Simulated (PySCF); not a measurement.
Gas-phase reaction: 4 Ge(CH₃)₄ ⇌ 4 CH₃GeH₃ + 3 C₄H₈ (cyclic)

Computed with PySCF and rigid-rotor harmonic-oscillator thermochemistry at 1 bar. † marks an energy on the PBE0/def2-TZVP geometry and frequencies; other levels use their own. CCSD(T) freezes the core. 6-31G* has spherical d functions here. All species are closed-shell singlets. B3LYP is the form with VWN-RPA correlation. Ge: all electrons, no relativistic terms. CCSD(T) isn't extrapolated to the basis-set limit. The harmonic model lacks anharmonicity and excited electronic states, which grow with temperature; levels with a mode under 35 cm⁻¹ are left out. Internal rotation in Ge(CH₃)₄, CH₃GeH₃ is treated as a harmonic vibration of one conformer, which makes the entropy rough.

ΔH° and ΔS° at 298 K: B3LYP/6-31G* 542 kJ, 352 J/K; CCSD(T)/def2-SVP† 538 kJ, 355 J/K; HF/6-31G* 512 kJ, 372 J/K.

Problem. With the heat capacities included, give log10 K (1 bar) at 500, 1200, 1400, 1600, 1800 K from B3LYP/6-31G*, CCSD(T)/def2-SVP†, HF/6-31G*.

Solution. 
| T (K) | B3LYP/6-31G* | CCSD(T)/def2-SVP† | HF/6-31G* |
|---|---|---|---|
| 500 | -38.9 | -38.4 | -34.7 |
| 1200 | -7.9 | -7.7 | -5.7 |
| 1400 | -4.8 | -4.7 | -2.9 |
| 1600 | -2.6 | -2.5 | -0.8 |
| 1800 | -0.8 | -0.8 | 0.8 |
